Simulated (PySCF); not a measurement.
SMILES c1sc(CCC=O)cc1, singlet at its GFN2-xTB optimised geometry (Å):

```
17

O     -0.0149    -2.9222     2.1527
C     -1.1017    -2.5022     2.4272
C     -2.1196    -1.9894     1.4498
C     -1.5430    -1.7989     0.0418
C     -0.6099    -0.6372     0.0000
C      0.7481    -0.6372     0.0000
C      1.3050     0.6635     0.0000
C      0.3616     1.6363     0.0026
S     -1.2314     0.9864     0.0026
H     -1.4578    -2.4797     3.4776
H     -2.9370    -2.7165     1.4325
H     -2.5305    -1.0505     1.8288
H     -2.3624    -1.6437    -0.6633
H     -0.9969    -2.7003    -0.2424
H      1.3336    -1.5385     0.0108
H      2.3624     0.8594    -0.0005
H      0.4916     2.7003     0.0045
```

Calculation: PySCF with CAM-B3LYP/def2-SVP. Cells within 0.4 Å of a nucleus heavier than hydrogen are left out (blank, or x).

Map of the HOMO−1 amplitude (bohr^(-3/2)) on the plane z = 1.5 Å; orbital energy -8.29 eV, overall sign arbitrary:

```
|333333333333333333333333333|
|333333333333333333333333333|
|333333333333333333333333333|
|333333333333333333333333333|
|333333333333333333333333333|
|333333334444433333333333333|
|333333444444443333333333333|
|333334445555543333333333333|
|333334456776543322233333333|
|333344567888653222223333333|
|333344568998753111122333333|
|333344568998642100122333333|
|333344567887531000122333333|
|333334456665421000122333333|
|333333444554320000123333333|
|333333333443210001223333333|
|333333222333221111233333333|
|333333211233322222233333333|
|3333333xx333333333333333333|
|3333344xx334444333333333333|
|333344444334555433333333333|
|333344444334454433333333333|
|333334443333444333333333333|
|333333333333333333333333333|
|333333333333333333333333333|
|333333333333333333333333333|
|333333333333333333333333333|
```
Scale: ten equal steps from -0.036 (start of '0') to 0.061 (end of '9'), in the order '0123456789'; x runs from -5.00 to 5.00, y from -5.00 (bottom) to 5.00 (top).
